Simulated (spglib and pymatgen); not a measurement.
The cell below is in an arbitrary setting: basis, origin, orientation and order of atoms are not standard.

```cif
data_Cr2Te4Ti
_chemical_formula_sum 'Cr2 Te4 Ti1'
_space_group_name_H-M_alt 'P 1'
_space_group_IT_number 1
_cell_length_a 7.48834
_cell_length_b 7.07828
_cell_length_c 7.41260
_cell_angle_alpha 117.820
_cell_angle_beta 114.051
_cell_angle_gamma 118.899
loop_
_space_group_symop_operation_xyz
  'x, y, z'
loop_
_atom_site_label
_atom_site_type_symbol
_atom_site_fract_x
_atom_site_fract_y
_atom_site_fract_z
_atom_site_occupancy
Cr1 Cr 0.31004 0.06850 0.61778 1
Cr2 Cr 0.79246 0.10198 0.13536 1
Te1 Te 0.41732 0.42073 0.51050 1
Te2 Te 0.17362 0.75892 0.75420 1
Te3 Te 0.92888 0.41156 0.99894 1
Te4 Te 0.68518 0.74975 0.24264 1
Ti1 Ti 0.05125 0.08524 0.87657 1
```

What is the symmetry of this crystal? Give space group, standard cell and sites.

Monoclinic, point group 2/m, Pearson symbol mS14; the primitive cell holds 7 atoms. Sites, in one of the equivalent choices of origin:

Space group C2/m (No. 12); a = 14.2868 Å, b = 3.9591 Å, c = 7.0783 Å, α = γ = 90.00°, β = 118.97°

```csv
atom,site,symmetry,x,y,z
Ti,2a,2/m,0.0000,0.0000,0.0000
Cr,4i,m,0.2588,0.0000,0.2755
Te,4i,m,0.1224,0.0000,0.4487
Te,4i,m,0.3661,0.0000,0.0306
```

Coordinates from mp-1025207 of the Materials Project (computed, not measured). Worked out with spglib and pymatgen to 0.01 Å.
